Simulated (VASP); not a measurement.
# A VASP study of Te3Pb (PW91): structure first, properties next, part 2 of 6

Wanted: the relaxed cell of Te3Pb and its properties. The cell is invented: it takes the structure of a Materials Project entry for SnTe3 (space group 225 there), with some of its atoms replaced by other elements, volume scaled by an estimate. It may not be a known or stable phase. The atoms of the start are displaced at random from the sites of a Fm-3m cell.

VASP 6.6.1, plane waves and PAW; the level of theory is named at each step.

So far: The starting structure; Rough relaxation of the start cell; Full relaxation (PW91).

**4. Second relaxation**

Level of this step: PW91; plane waves and PAW (Pb_d, Te); invented cell (VASP).

The basis stayed that of the start cell while the cell moved. A rerun from the cell reached resets it; the error of the finite cutoff stays. The mesh changes with the cell too.

File INCAR:

```
SYSTEM = Te3Pb
PREC = Accurate
ENCUT = 400
EDIFF = 1E-06
NELM = 100
ISMEAR = 0
SIGMA = 0.05
LREAL = .FALSE.
ALGO = Normal
GGA = 91
NBANDS = 22
LORBIT = 11
LWAVE = .FALSE.
LCHARG = .FALSE.
KPAR = 2
IBRION = 2
NSW = 60
ISIF = 3
EDIFFG = -0.01
```

File POSCAR:

```
Te3Pb
1.0
    0.0387612209      2.9961710228      3.0608741791
    2.9589523146     -0.7462124306      3.8724571846
    4.8595089608      5.9831273723     -3.1370437681
Pb Te
1 3
Direct
    0.0002508539      0.0056839260      0.9983919019
    0.1493396995      0.4603365653      0.2275001894
    0.8541348538      0.5390529688      0.7668097964
    0.5050865927      0.4964055399      0.4984681122
```

File KPOINTS:

```
Automatic mesh
0
Gamma
5 5 3
0 0 0
```

PAW data sets: Pb_d and Te (PBE family, release 64).

Launch:

```sh
$ mpirun -np 2 vasp_std
```

What it wrote:

```text
[... set-up lines as in an earlier step ...]
 entering main loop
       N       E                     dE             d eps       ncg     rms          rms(c)
DAV:   1     0.221725492504E+03    0.22173E+03   -0.11031E+04  1672   0.103E+03
DAV:   2     0.675395260585E+01   -0.21497E+03   -0.20459E+03  1828   0.276E+02
DAV:   3    -0.129280825903E+02   -0.19682E+02   -0.19019E+02  2218   0.910E+01
DAV:   4    -0.136357202796E+02   -0.70764E+00   -0.70535E+00  2122   0.211E+01
DAV:   5    -0.136579480276E+02   -0.22228E-01   -0.22222E-01  2376   0.320E+00    0.895E+00
DAV:   6    -0.135228634922E+02    0.13508E+00   -0.17403E-01  2258   0.424E+00    0.577E+00
DAV:   7    -0.135147845675E+02    0.80789E-02   -0.13797E-01  2074   0.272E+00    0.694E-01
DAV:   8    -0.135110474054E+02    0.37372E-02   -0.18602E-02  1900   0.132E+00    0.351E-01
DAV:   9    -0.135111448988E+02   -0.97493E-04   -0.24261E-03  2046   0.322E-01    0.109E-01
DAV:  10    -0.135111964679E+02   -0.51569E-04   -0.12540E-04  2022   0.649E-02    0.526E-02
DAV:  11    -0.135112124739E+02   -0.16006E-04   -0.28958E-05  2012   0.452E-02    0.205E-02
DAV:  12    -0.135112113216E+02    0.11523E-05   -0.43507E-06  1996   0.194E-02    0.904E-03
DAV:  13    -0.135112112477E+02    0.73881E-07   -0.56292E-07  1208   0.516E-03
   1 F= -.13511211E+02 E0= -.13511135E+02  d E =-.135112E+02
 curvature:   0.00 expect dE= 0.000E+00 dE for cont linesearch  0.000E+00
 trial: gam= 0.00000 g(F)=  0.264E-03 g(S)=  0.243E-02 ort = 0.000E+00 (trialstep = 0.100E+01)
 search vector abs. value=  0.270E-02
 bond charge predicted
       N       E                     dE             d eps       ncg     rms          rms(c)
DAV:   1    -0.135181525696E+02   -0.69412E-02   -0.28147E-01  1816   0.418E+00    0.401E-01
DAV:   2    -0.135142534924E+02    0.38991E-02   -0.11406E-02  2072   0.914E-01    0.200E-01
DAV:   3    -0.135123959286E+02    0.18576E-02   -0.31301E-03  2322   0.585E-01    0.585E-02
DAV:   4    -0.135122888245E+02    0.10710E-03   -0.37306E-04  2624   0.155E-01    0.334E-02
DAV:   5    -0.135122806892E+02    0.81353E-05   -0.29200E-05  2420   0.491E-02    0.163E-02
DAV:   6    -0.135122800838E+02    0.60533E-06   -0.18054E-06  1534   0.151E-02
   2 F= -.13512280E+02 E0= -.13512217E+02  d E =-.106884E-02
[... from here on, the cycles between the ionic steps are left out ...]
   3 F= -.13512326E+02 E0= -.13512265E+02  d E =-.111481E-02
   4 F= -.13512569E+02 E0= -.13512507E+02  d E =-.243178E-03
   5 F= -.13512989E+02 E0= -.13512922E+02  d E =-.662710E-03
   6 F= -.13513032E+02 E0= -.13512962E+02  d E =-.706403E-03
   7 F= -.13513178E+02 E0= -.13513104E+02  d E =-.145999E-03
   8 F= -.13513471E+02 E0= -.13513383E+02  d E =-.438143E-03
   9 F= -.13513409E+02 E0= -.13513287E+02  d E =-.376806E-03
  10 F= -.13513549E+02 E0= -.13513448E+02  d E =-.516248E-03
  11 F= -.13513798E+02 E0= -.13513684E+02  d E =-.249388E-03
  12 F= -.13514267E+02 E0= -.13514103E+02  d E =-.718356E-03
  13 F= -.13513972E+02 E0= -.13513662E+02  d E =-.422938E-03
  14 F= -.13514351E+02 E0= -.13514148E+02  d E =-.802188E-03
  15 F= -.13514637E+02 E0= -.13514406E+02  d E =-.285625E-03
  16 F= -.13515086E+02 E0= -.13514755E+02  d E =-.735076E-03
  17 F= -.13515109E+02 E0= -.13514742E+02  d E =-.757603E-03
  18 F= -.13515355E+02 E0= -.13514952E+02  d E =-.246351E-03
  19 F= -.13515356E+02 E0= -.13514950E+02  d E =-.247573E-03
  20 F= -.13515557E+02 E0= -.13515138E+02  d E =-.200930E-03
  21 F= -.13515557E+02 E0= -.13515137E+02  d E =-.200837E-03
  22 F= -.13515600E+02 E0= -.13515188E+02  d E =-.427991E-04
  23 F= -.13515620E+02 E0= -.13515225E+02  d E =-.632547E-04
  24 F= -.13515624E+02 E0= -.13515225E+02  d E =-.672763E-04
 curvature:  -2.33 expect dE=-0.180E-03 dE for cont linesearch -0.227E-06
 trial: gam= 2.18711 g(F)=  0.657E-05 g(S)=  0.707E-04 ort =-0.216E-05 (trialstep = 0.322E+00)
 search vector abs. value=  0.296E-03
 bond charge predicted
       N       E                     dE             d eps       ncg     rms          rms(c)
DAV:   1    -0.135156445776E+02   -0.19962E-04   -0.25301E-03  1822   0.270E-01    0.187E-02
DAV:   2    -0.135156480655E+02   -0.34879E-05   -0.11933E-04  2266   0.859E-02    0.921E-03
DAV:   3    -0.135156453352E+02    0.27303E-05   -0.58241E-06  2116   0.212E-02    0.434E-03
DAV:   4    -0.135156447338E+02    0.60144E-06   -0.83021E-07  1086   0.103E-02
  25 F= -.13515645E+02 E0= -.13515246E+02  d E =-.205463E-04
 ZBRENT: can't locate minimum, use default step
 trial-energy change:   -0.000021  1 .order   -0.000022   -0.000023   -0.000020
 step:   1.2897(harm=  2.1430)  dis= 0.00231  next Energy=   -13.515702 (dE=-0.777E-04)
 reached required accuracy - stopping structural energy minimisation
```

Elapsed: 6 min, on 2 MPI ranks of AMD EPYC 9R14 (Zen 4), shared host; peak memory 0.48 GiB; 12 min of CPU time.

From OUTCAR (step 4):

```text
  LATTYP: Found a triclinic cell.
 ALAT       =     4.8157675308
 B/A-ratio  =     0.8894527098
 C/A-ratio  =     1.7491140766
 COS(alpha) =     0.0028475286
 COS(beta)  =     0.3067977272
 COS(gamma) =     0.4176624651

The static configuration has the point symmetry C_1 .

 Found     38 irreducible k-points:

   k-points           NKPTS =     38   k-points in BZ     NKDIM =     38   number of bands    NBANDS=     22

   dimension x,y,z NGX =    28 NGY =   32 NGZ =   54
   dimension x,y,z NGXF=    56 NGYF=   64 NGZF=  108

   ENCUT  =  400.0 eV  29.40 Ry    5.42 a.u.   6.99  8.04 13.57*2*pi/ulx,y,z

   NELECT =      32.0000    total number of electrons

 E-fermi :   4.8110

 k-point     1 :       0.0000    0.0000    0.0000
  band No.  band energies     occupation
    ...
     12       2.2919      2.00000
     13       3.4069      2.00000
     14       3.5841      2.00000
     15       4.0618      2.00000
     16       4.0990      2.00000
     17       5.3061      0.00000
     18       5.7000      0.00000
     19       6.9041      0.00000
     20       7.6334      0.00000
     21       7.8816      0.00000
    ...

 k-point     2 :       0.2000    0.0000    0.0000
  band No.  band energies     occupation
    ...
     12       2.4929      2.00000
     13       2.8618      2.00000
     14       3.2795      2.00000
     15       3.8272      2.00000
     16       4.0331      2.00000
     17       5.4004      0.00000
     18       6.1392      0.00000
     19       6.8913      0.00000
     20       7.3800      0.00000
     21       7.9152      0.00000
    ...

  Total       -0.0024490      0.0398696     -0.0218039      0.0289739      0.0013497      0.0111200
  in kB       -0.0263230      0.4285409     -0.2343602      0.3114280      0.0145075      0.1195244
  external PRESSURE =       0.0559525 kB  Pullay stress =       0.0000000 kB

  energy-cutoff  :      400.00
  volume of cell :      149.06
      direct lattice vectors                 reciprocal lattice vectors
     0.044067494  2.957552358  3.079362358    -0.141684872  0.190343875  0.143955686
     2.952961572 -0.796639935  3.959729068     0.187458665 -0.099367543  0.092754228
     4.763904555  5.981407215 -3.220095260     0.095024041  0.059833390 -0.058826417

 POSITION                                       TOTAL-FORCE (eV/Angst)
 -----------------------------------------------------------------------------------
      4.75419      5.97255     -3.20507         0.001407      0.004358     -0.000450
      2.49267      1.38938      1.58123         0.004249     -0.004860     -0.003217
      5.24982      6.74139      2.27005        -0.003220      0.001175      0.000674
      3.87132      4.06364      1.92361        -0.002437     -0.000673      0.002993
 -----------------------------------------------------------------------------------
    total drift:                               -0.000627      0.000088      0.000273

  FREE ENERGIE OF THE ION-ELECTRON SYSTEM (eV)
  ---------------------------------------------------
  free  energy   TOTEN  =       -13.5156447338 eV

  energy  without entropy=      -13.5148477654  energy(sigma->0) =      -13.51524625

 reached required accuracy - stopping structural energy minimisation

 total charge
# of ion       s       p       d       tot
------------------------------------------
    1        1.450   0.587   9.830  11.868
    2        1.400   1.912   0.025   3.338
    3        1.400   1.913   0.025   3.338
    4        1.455   1.757   0.045   3.257
--------------------------------------------------
tot          5.706   6.170   9.925  21.801

[... 1 part as in an earlier step ...]

[... 7 further parts left out ...]
```

CONTCAR:

```
Te3Pb
   1.00000000000000
     0.0440674938578116    2.9575523576525860    3.0793623576708740
     2.9529615723506573   -0.7966399349995470    3.9597290680035688
     4.7639045550052028    5.9814072145356132   -3.2200952604746540
  Pb              Te
     1     3
Direct
     0.0018538863295496    0.0004525664186900    0.9976631916950151
     0.1389132344143320    0.4758790788741225    0.2269762136085197
     0.8661490562799156    0.5248054623193260    0.7686799982017591
     0.5018958228762003    0.5003418923878653    0.4978505963947012
```

The k-mesh is coarse for a metal. The PAW data sets were made with PBE, which is usual practice but a small mismatch for other functionals.

The steps of the relaxation (22 of 25):

```
step  energy less that of the first step (eV)  largest force (eV/Å)  pressure (GPa)  volume (Å³)
   1                                   0.0000                0.0525            0.09       148.68
   2                                  -0.0011                0.0420           -0.05       149.13
   3                                  -0.0011                0.0419           -0.03       149.06
   4                                  -0.0014                0.0408            0.00       148.97
   6                                  -0.0018                0.0481            0.10       148.62
   7                                  -0.0020                0.0481            0.07       148.70
   8                                  -0.0023                0.0506            0.00       148.93
   9                                  -0.0022                0.0653           -0.13       149.40
  10                                  -0.0023                0.0557           -0.06       149.13
  11                                  -0.0026                0.0517           -0.04       149.12
  12                                  -0.0031                0.0395           -0.01       149.08
  14                                  -0.0031                0.0316            0.02       149.06
  15                                  -0.0034                0.0292            0.02       149.12
  16                                  -0.0039                0.0285            0.02       149.31
  17                                  -0.0039                0.0311            0.01       149.36
  18                                  -0.0041                0.0161           -0.08       149.56
  19                                  -0.0041                0.0160           -0.08       149.58
  20                                  -0.0043                0.0171            0.00       149.10
  22                                  -0.0044                0.0118            0.01       149.08
  23                                  -0.0044                0.0091            0.01       149.04
  24                                  -0.0044                0.0086            0.01       149.05
  25                                  -0.0044                0.0072            0.01       149.06
```

```
     cell as run  before  after  change
           a (Å)   4.283  4.270  -0.3 %
           b (Å)   4.930  5.003  +1.5 %
           c (Å)   8.322  8.297  -0.3 %
           α (°)   93.12  94.76  +1.8 %
           β (°)   76.18  76.97  +1.0 %
           γ (°)   62.56  62.19  -0.6 %
volume (Å³/atom)   37.17  37.26  +0.3 %
```

The atoms that moved most (Å, as changes of fractional coordinates times the final cell):

```
atom      dx      dy      dz  length
 Te3  -0.033   0.058  -0.025   0.071
 Te2   0.043  -0.046   0.031   0.070
 Pb1  -0.019   0.005  -0.013   0.024
 Te4   0.009  -0.016   0.008   0.020
```

The relaxed structure:

```
Pb Te
1.0
     0.04407    2.95755    3.07936
     2.95296   -0.79664    3.95973
     4.76390    5.98141   -3.22010
Pb Te
1 3
Direct
  0.00185 0.00045 0.99766
  0.13891 0.47588 0.22698
  0.86615 0.52481 0.76868
  0.50190 0.50034 0.49785
```

Numbers from this step:

| Quantity | Value |
| --- | --- |
| electrons | 32 |
| bands | 22 |
| irreducible k-points | 38 |
| symmetry operations | 1 |
| free energy (TOTEN) | -13.52 eV |
| energy at zero smearing | -13.52 eV |
| Fermi energy | 4.811 eV |
| pressure | 0.005595 GPa |
| metallic | yes |
| SCF cycles over all ionic steps | 142 |

It ends with a largest force of 0.007 eV/Å and a pressure of 0.01 GPa.

[end of part 2 of 6]

[Lines on the potential files, build, host, timing and source positions are cut from VASP's logs without a mark.]

[Logs are printed without paths, hosts, clocks, repeated set-up lines and the standing remarks that a program may print on its own settings, such as how far it seeks lower states.]

[Hosts, paths, dates, database ids (printed as entryN), source tags and the programs' standing remarks are cut or masked in the printed files.]

[A measured line is paired with the nearest computed mode of its activity, which favours agreement.]

[In band tables of VASP the shares of atoms and orbitals are scaled to a sum of 1 inside the atoms' spheres.]
